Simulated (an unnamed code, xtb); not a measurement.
Gas-phase reaction in SMILES: [Br][Ge]([Br])([Br])[Br] + 3 [GeH4] (GeH4) → 4 [GeH3][Br]
Geometries: B3LYP-D3(BJ)/def2-TZVP minima from the unnamed code.
Geometry of the first species:
```xyz
5

Br     1.9849    -0.8337     0.8123
Ge     0.0000     0.0000     0.0000
Br    -1.0976    -1.6439    -1.1781
Br    -1.3160     0.6943     1.7553
Br     0.4286     1.7834    -1.3896
```
Charge 0, spin multiplicity 1.

Quantity: bond separation energy (electronic energy difference), in eV. Valence correlation only, unless marked. No spin-orbit coupling. Frozen are the shells of the preceding noble gas and the d and f shells that filled before the atom's block. No relativistic terms. CBS marks a two-point X^-3 extrapolation of the correlation energy; Hartree-Fock from the larger set.

```
level                                program  bond separation energy (eV)
----------------------------  --------------  ---------------------------
GFN1-xTB                                 xtb                            …
r2SCAN/def2-TZVPD                    unnamed                        -0.04
B97M-V/def2-TZVPD                    unnamed                        -0.01
BHLYP-D3(BJ)/def2-TZVPD      unnamed + dftd3                            …
r2SCAN0-D4/def2-TZVPD        unnamed + dftd4                        -0.10
HSE06-D4/def2-TZVPD          unnamed + dftd4                        -0.05
LC-wPBE/def2-TZVPD                   unnamed                            …
SCS-MP2/aug-cc-pVDZ                  unnamed                        -0.19
SCS-MP2/cc-pVDZ                      unnamed                        -0.10
CCSD(T)/CBS(cc-pVTZ,cc-pVQZ)         unnamed                            …
```

**Question.** Fill in the missing entries.

**Answer.** 
- GFN1-xTB, bond separation energy (eV): -1.82
- BHLYP-D3(BJ)/def2-TZVPD, bond separation energy (eV): -0.15
- LC-wPBE/def2-TZVPD, bond separation energy (eV): -0.21
- CCSD(T)/CBS(cc-pVTZ,cc-pVQZ), bond separation energy (eV): -0.14
